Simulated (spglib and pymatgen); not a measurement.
## Ca$_{4}$Mg$_{3}$H$_{14}$: one structure

Space group P-62m (No. 189); a = 6.240 Å, b = 6.240 Å, c = 6.860 Å, α = 90.00°, β = 90.00°, γ = 120.00°

```json
[
 {"atom": "Ca", "site": "2e", "symmetry": "3.m", "x": "0.0000", "y": "0.0000", "z": "0.2650"},
 {"atom": "Ca", "site": "2d", "symmetry": "-6..", "x": "0.3333", "y": "0.6667", "z": "0.5000"},
 {"atom": "Mg", "site": "3f", "symmetry": "m2m", "x": "0.0000", "y": "0.5537", "z": "0.0000"},
 {"atom": "H", "site": "6i", "symmetry": "..m", "x": "0.3887", "y": "0.3887", "z": "0.2763"},
 {"atom": "H", "site": "3g", "symmetry": "m2m", "x": "0.7372", "y": "0.7372", "z": "0.5000"},
 {"atom": "H", "site": "3f", "symmetry": "m2m", "x": "0.0000", "y": "0.2293", "z": "0.0000"},
 {"atom": "H", "site": "2c", "symmetry": "-6..", "x": "0.3333", "y": "0.6667", "z": "0.0000"}
]
```

Q: List the strongest reflections for Cu Kα radiation (λ = 1.54184 Å).

A: Simulated powder pattern, Cu Kα, λ = 1.54184 Å (kinematic, ideal powder, no thermal factors, no anomalous dispersion; the 30 strongest lines at most, above 1 %, up to 2θ = 90°):

```tsv
2θ (°)	I/Imax (%)	hkl
16.40	4.7	(1 0 -1 0)
25.98	8.7	(0002)
28.61	58	(1 1 -2 0)
30.88	100	(1 0 -1 2)
31.50	66	(1 1 -2 1)
33.16	23	(2 0 -2 0)
35.72	31	(2 0 -2 1)
42.60	8.2	(2 0 -2 2)
42.95	3.0	(1 0 -1 3)
44.35	3.1	(2 1 -3 0)
46.39	3.1	(2 1 -3 1)
49.42	11	(1 1 -2 3)
50.68	17	(3 0 -3 0)
52.12	44	(2 1 -3 2)
52.42	17	(2 0 -2 3)
52.53	8.3	(3 0 -3 1)
53.42	10.0	(0004)
59.24	15	(2 2 -4 0)
60.81	3.6	(2 1 -3 3)
61.72	10.0	(1 1 -2 4)
63.54	3.2	(3 1 -4 1)
64.34	5.2	(2 0 -2 4)
68.30	21	(3 1 -4 2)
75.73	6.5	(1 1 -2 5)
76.73	7.5	(3 0 -3 4)
81.66	5.8	(4 1 -5 0)
82.79	6.4	(3 2 -5 2)
83.12	5.7	(4 1 -5 1)
83.83	9.3	(2 2 -4 4)
87.13	3.6	(1 0 -1 6)
```

Coordinates from mp-643070 of the Materials Project (computed, not measured). Analysis: spglib and pymatgen, 0.01 Å.
